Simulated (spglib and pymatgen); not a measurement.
Li3CrO4 in Pmn2₁

Space group Pmn2₁ (No. 31); a = 6.288 Å, b = 5.359 Å, c = 4.904 Å, α = β = γ = 90.00°

```json
[
 {"atom": "Li", "site": "2a", "symmetry": "m..", "x": "0.5000", "y": "0.1576", "z": "0.4882"},
 {"atom": "Li", "site": "4b", "symmetry": "1", "x": "0.2465", "y": "0.6654", "z": "0.4906"},
 {"atom": "Cr", "site": "2a", "symmetry": "m..", "x": "0.0000", "y": "0.1700", "z": "0.4987"},
 {"atom": "O", "site": "2a", "symmetry": "m..", "x": "0.0000", "y": "0.8679", "z": "0.3885"},
 {"atom": "O", "site": "2a", "symmetry": "m..", "x": "0.0000", "y": "0.1829", "z": "0.8461"},
 {"atom": "O", "site": "4b", "symmetry": "1", "x": "0.2271", "y": "0.3134", "z": "0.3911"}
]
```

The cell is strained by -2 % along [010]; perpendicular directions and fractional coordinates are kept.

### Question
Give the symmetry of the changed crystal and its independent sites.

### Answer
Orthorhombic, point group mm2 (order 4, from 4), Pearson symbol oP16. Geometry alone; nothing is said of energy. Sites in one of the equivalent settings:

Space group Pmn2₁ (No. 31); a = 6.288 Å, b = 5.251 Å, c = 4.904 Å, α = 90.00°, β = 90.00°, γ = 90.00°

| atom | site | symmetry | x | y | z |
|---|---|---|---|---|---|
| Li | 2a | m.. | 0.5000 | 0.1576 | 0.4882 |
| Li | 4b | 1 | 0.2465 | 0.6654 | 0.4906 |
| Cr | 2a | m.. | 0.0000 | 0.1700 | 0.4987 |
| O | 2a | m.. | 0.0000 | 0.8678 | 0.3885 |
| O | 2a | m.. | 0.0000 | 0.1829 | 0.8461 |
| O | 4b | 1 | 0.2271 | 0.3134 | 0.3911 |

Coordinates from mp-770632 of the Materials Project (computed, not measured). (spglib and pymatgen; tolerance 0.01 Å.)
